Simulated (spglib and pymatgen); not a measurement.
# Pr5As2ClO10 structure problem

Consider the following.

```xyz
18
Lattice="6.3177 -2.8915 0.0000 6.3177 2.8915 0.0000 -4.1164 0.0000 8.2465" Properties=species:S:1:pos:R:3 pbc="T T T"
Pr     0.0000     0.0000     0.0000
Pr    -0.3979     0.0000     7.1810
Pr     8.9169     0.0000     1.0654
Pr     5.1132     0.0000     2.4080
Pr     3.4058     0.0000     5.8385
As     1.1138     0.0000     3.2211
As     7.4052     0.0000     5.0254
Cl    -2.0582     0.0000     4.1232
O      4.0688     1.4243     7.5554
O      4.4502    -1.4243     0.6911
O      4.4502     1.4243     0.6911
O      4.0688    -1.4243     7.5554
O      2.9031     0.0000     3.2714
O      5.6159     0.0000     4.9751
O      1.4268    -1.5348     6.2137
O      7.0922     1.5348     2.0328
O      7.0922    -1.5348     2.0328
O      1.4268     1.5348     6.2137
```

**Question.** Determine the space group and list the independent atoms.

**Answer.** Monoclinic, point group 2/m, Pearson symbol mS36; the primitive cell holds 18 atoms. Sites, in one of the equivalent choices of origin:

Space group C2/m (No. 12); a = 12.6354 Å, b = 5.7830 Å, c = 9.2168 Å, α = 90.00°, β = 116.53°, γ = 90.00°

| atom | site | symmetry | x | y | z |
|---|---|---|---|---|---|
| Pr | 2a | 2/m | 0.0000 | 0.0000 | 0.0000 |
| Pr | 4i | m | 0.2478 | 0.5000 | 0.1292 |
| Pr | 4i | m | 0.4998 | 0.0000 | 0.2920 |
| As | 4i | m | 0.2154 | 0.0000 | 0.3906 |
| Cl | 2c | 2/m | 0.5000 | 0.5000 | 0.5000 |
| O | 8j | 1 | 0.3795 | 0.2463 | 0.0838 |
| O | 4i | m | 0.3590 | 0.0000 | 0.3967 |
| O | 8j | 1 | 0.1416 | 0.2346 | 0.2465 |

Coordinates from mp-1105528 of the Materials Project (computed, not measured). By spglib and pymatgen, symprec 0.01 Å.
